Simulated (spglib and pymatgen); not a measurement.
**Nb2FeO6 structure problem**

This cell was written in a non-standard basis with a shifted origin.

```
Nb2FeO6
1.0
   14.25536     0.00000     0.00000
    0.00000     0.00000    -5.06179
    0.00000     5.76415     5.06179
Fe Nb O
4 8 24
Cartesian
  4.12536   3.50466  -1.26717
 11.25304   0.62259  -1.26717
 11.25304   4.51904   1.26373
  4.12536   1.63696   1.26373
  6.40023   0.74565  -1.31029
 13.52791   3.62773  -1.22404
  8.97817   3.62773  -1.31029
  8.97817   1.51390   1.22060
  1.85049   0.74565  -1.22404
 13.52791   1.51390   1.30685
  6.40023   4.39597   1.22060
  1.85049   4.39597   1.30685
  7.61065   0.39214  -4.71546
  5.24355   3.23830   2.05828
  7.76775   3.27421   0.34633
  0.64007   4.74949  -0.34977
  7.61065   4.74949   2.87722
  5.47035   4.83537  -0.44220
  5.47035   0.30625  -2.97309
  9.90805   3.18832   2.08870
  0.48297   3.27421   2.18113
 12.59803   3.18832   0.43876
 10.13485   0.35622  -3.00351
 12.59803   1.95330  -2.09214
 10.13485   4.78540  -0.47262
  3.00717   3.23830   0.46918
  5.24355   1.90332  -0.47262
  7.76775   1.86741  -2.18457
  2.78037   4.83537   2.96965
 12.37123   4.78540   3.00007
  9.90805   1.95330  -0.44220
  3.00717   1.90332  -2.06172
  2.78037   0.30625  -4.62303
  0.48297   1.86741  -0.34977
 12.37123   0.35622  -4.59261
  0.64007   0.39214  -2.88066
```

### Question
What is the symmetry of this crystal? Give space group, standard cell and sites.

### Answer
Orthorhombic, point group mmm, Pearson symbol oP36; the primitive cell holds 36 atoms. Sites, in one of the equivalent choices of origin:

Space group Pbcn (No. 60); a = 14.255 Å, b = 5.764 Å, c = 5.062 Å, α = β = γ = 90.00°

| atom | site | symmetry | x | y | z |
|---|---|---|---|---|---|
| Nb | 8d | 1 | 0.3404 | 0.3166 | 0.2585 |
| Fe | 4c | .2. | 0.0000 | 0.3380 | 0.2500 |
| O | 8d | 1 | 0.2445 | 0.1220 | 0.4312 |
| O | 8d | 1 | 0.4216 | 0.1158 | 0.0930 |
| O | 8d | 1 | 0.0944 | 0.1071 | 0.0870 |

Coordinates from mp-22366 of the Materials Project (computed, not measured). By spglib and pymatgen, symprec 0.01 Å.
